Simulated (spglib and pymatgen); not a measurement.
# KGeBr$_{3}$: one structure

An unreduced description of a crystal follows.

```
CELL_PARAMETERS angstrom
     -1.08301     1.21120    -5.75638
      0.76659     9.99034     4.50945
      5.87181     4.99024     2.49688
ATOMIC_POSITIONS crystal
  Br 0.92690 0.55122 0.56611
  Br 0.92690 0.05438 0.06295
  Br 0.46883 0.80280 0.52396
  Br 0.28430 0.55438 0.21093
  Br 0.28430 0.05122 0.71409
  Br 0.74237 0.30280 0.25308
  Ge 0.05365 0.80280 0.52801
  Ge 0.15755 0.30280 0.24903
  K  0.43398 0.30280 0.83140
  K  0.77722 0.80280 0.94564
```

What is the symmetry of this crystal? Give space group, standard cell and sites.

Monoclinic, point group 2/m, Pearson symbol mP10; the primitive cell holds 10 atoms. Sites, in one of the equivalent choices of origin:

Space group P2₁/m (No. 11); a = 5.9813 Å, b = 7.4239 Å, c = 8.1003 Å, α = 90.00°, β = 107.65°, γ = 90.00°

| atom | site | symmetry | x | y | z |
|---|---|---|---|---|---|
| K | 2e | m | 0.3284 | 0.7500 | 0.1929 |
| Ge | 2e | m | 0.0520 | 0.7500 | 0.6105 |
| Br | 4f | 1 | 0.1787 | 0.0016 | 0.8240 |
| Br | 2e | m | 0.3632 | 0.2500 | 0.3854 |

Coordinates from mp-998612 of the Materials Project (computed, not measured). Analysis: spglib and pymatgen, 0.01 Å.
